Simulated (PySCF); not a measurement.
Gas-phase reaction: C2H4 + C2H2 (acetylene) = C4H6 (butadiene)

Method: PySCF energies plus ideal-gas RRHO corrections (1 bar). The comparison is the NASA 1993 polynomial table, which mixes measured and estimated data. † marks an energy on the PBE0/def2-TZVP geometry and frequencies. All species are closed-shell singlets.

Levels: a) ωB97M-V/def2-TZVP†; b) PBE0/def2-SVP†; c) PBE0/def2-QZVP†; d) HF/def2-TZVP†; e) LDA/def2-TZVP†.

Question: Order the levels by the distance of their ΔH°(298 K) from the table for this reaction, closest first.

Answer: a (-4 kJ), d (+17 kJ), c (-25 kJ), b (-44 kJ), e (-64 kJ)

The table gives -171 kJ. The order holds for this reaction alone, and for the 1993 entries, some of which have been revised since.
